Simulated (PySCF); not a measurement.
Gas-phase reaction: AlO + 3 AlF3 ⇌ 4 AlF2 + FO

Method: PySCF energies plus ideal-gas RRHO corrections (1 bar). Table values come from the NASA 1993 polynomials. After a fit of one offset per element over all species, the range-separated, M06-2X, PBE0/def2-QZVP and CCSD(T)/def2-TZVPP enthalpies, where run, lie to one side of the table for AlF2 (+60 kJ/mol): a fault of the table's entry, another state or a shared error of the levels is possible; this was not checked at source. † marks an energy on the PBE0/def2-TZVP geometry and frequencies; other levels use their own. Open shells (unrestricted): AlO (multiplicity 2), AlF2 (multiplicity 2), FO (multiplicity 2, electronic degeneracy 4); the rest are closed-shell singlets. Spin-orbit splitting is ignored; it lowers the true energy and changes the entropy of FO. For this reaction the table lies outside the span of B3LYP, M06-2X, PBE0, r2SCAN, ωB97M-V, ωB97X-V in their largest bases here; which side is off was not settled. The harmonic model lacks anharmonicity and excited electronic states, which grow with temperature; levels with a mode under 35 cm⁻¹ are left out. The table's entry may be an old estimate for AlO, AlF3, AlF2, FO (not checked at source).

```json
[
 {"level": "table", "ΔH°(298 K), kJ": "891.6", "minus table": "-", "ΔG°(2500 K), kJ": "365.8"},
 {"level": "PBE/def2-SVP", "ΔH°(298 K), kJ": "1007.0", "minus table": "115.4", "ΔG°(2500 K), kJ": "474.6"},
 {"level": "PBE/def2-TZVP†", "ΔH°(298 K), kJ": "1012.0", "minus table": "120.4", "ΔG°(2500 K), kJ": "479.1"},
 {"level": "PBE0/def2-QZVP†", "ΔH°(298 K), kJ": "1030.1", "minus table": "138.5", "ΔG°(2500 K), kJ": "497.2"},
 {"level": "PBE0/def2-TZVP", "ΔH°(298 K), kJ": "1022.8", "minus table": "131.2", "ΔG°(2500 K), kJ": "489.8"},
 {"level": "LDA/def2-TZVP†", "ΔH°(298 K), kJ": "1085.8", "minus table": "194.2", "ΔG°(2500 K), kJ": "552.9"},
 {"level": "ωB97X-V/def2-TZVP†", "ΔH°(298 K), kJ": "1072.8", "minus table": "181.2", "ΔG°(2500 K), kJ": "539.8"}
]
```
